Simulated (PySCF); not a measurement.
Gas-phase reaction: H2BNH2 + 4 C3H4 (allene) ⇌ HBNH + 3 C4H6 (butadiene)

Computed with PySCF and rigid-rotor harmonic-oscillator thermochemistry at 1 bar. † marks an energy on the PBE0/def2-TZVP geometry and frequencies; other levels use their own. MP2 freezes the core. 6-31G* has spherical d functions here. All species are closed-shell singlets. B3LYP is the form with VWN-RPA correlation. H2BNH2, HBNH: computed as isolated molecules; such fragments, hydroxides, amides, oligomers or adducts are transient or little studied in the gas. MP2 isn't extrapolated to the basis-set limit.

| level | ΔH°(298 K), kJ |
|---|---|
| B3LYP/6-31G* | -259 |
| B3LYP/def2-TZVP† | -239 |
| MP2/def2-SVP† | -337 |
| PBE/def2-SVP | [?] |
| PBE/def2-TZVP† | -244 |
| ωB97M-V/def2-TZVP† | [?] |
| ωB97X-V/def2-TZVP† | [?] |

What belongs in the gaps?


- PBE/def2-SVP, ΔH°(298 K), kJ: -270
- ωB97M-V/def2-TZVP†, ΔH°(298 K), kJ: -261
- ωB97X-V/def2-TZVP†, ΔH°(298 K), kJ: -272
